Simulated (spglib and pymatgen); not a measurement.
**BaCe$_{2}$FeS$_{5}$ in I4/mcm**

Space group I4/mcm (No. 140); a = b = 7.809 Å, c = 13.412 Å, α = β = γ = 90.00°

| atom | site | symmetry | x | y | z |
|---|---|---|---|---|---|
| Ba | 4a | 422 | 0.0000 | 0.0000 | 0.2500 |
| Ce | 8h | m.2m | 0.3392 | 0.1608 | 0.0000 |
| Fe | 4b | -42m | 0.0000 | 0.5000 | 0.2500 |
| S | 16l | ..m | 0.1495 | 0.3505 | 0.1349 |
| S | 4c | 4/m.. | 0.0000 | 0.0000 | 0.0000 |

Q: Expand the sites to the full conventional cell.

A: 36 atoms, in fractional coordinates:

```
atom       x       y       z
----  ------  ------  ------
Ba    0.0000  0.0000  0.2500
Ba    0.0000  0.0000  0.7500
Ba    0.5000  0.5000  0.2500
Ba    0.5000  0.5000  0.7500
Ce    0.1608  0.3392  0.5000
Ce    0.1608  0.6608  0.0000
Ce    0.3392  0.1608  0.0000
Ce    0.3392  0.8392  0.5000
Ce    0.6608  0.1608  0.5000
Ce    0.6608  0.8392  0.0000
Ce    0.8392  0.3392  0.0000
Ce    0.8392  0.6608  0.5000
Fe    0.0000  0.5000  0.2500
Fe    0.0000  0.5000  0.7500
Fe    0.5000  0.0000  0.2500
Fe    0.5000  0.0000  0.7500
S     0.1495  0.3505  0.1349
S     0.1495  0.3505  0.8651
S     0.1495  0.6495  0.3651
S     0.1495  0.6495  0.6349
S     0.3505  0.1495  0.3651
S     0.3505  0.1495  0.6349
S     0.3505  0.8505  0.1349
S     0.3505  0.8505  0.8651
S     0.6495  0.1495  0.1349
S     0.6495  0.1495  0.8651
S     0.6495  0.8505  0.3651
S     0.6495  0.8505  0.6349
S     0.8505  0.3505  0.3651
S     0.8505  0.3505  0.6349
S     0.8505  0.6495  0.1349
S     0.8505  0.6495  0.8651
S     0.0000  0.0000  0.0000
S     0.0000  0.0000  0.5000
S     0.5000  0.5000  0.0000
S     0.5000  0.5000  0.5000
```

Coordinates from mp-16532 of the Materials Project (computed, not measured). Worked out with spglib and pymatgen to 0.01 Å.
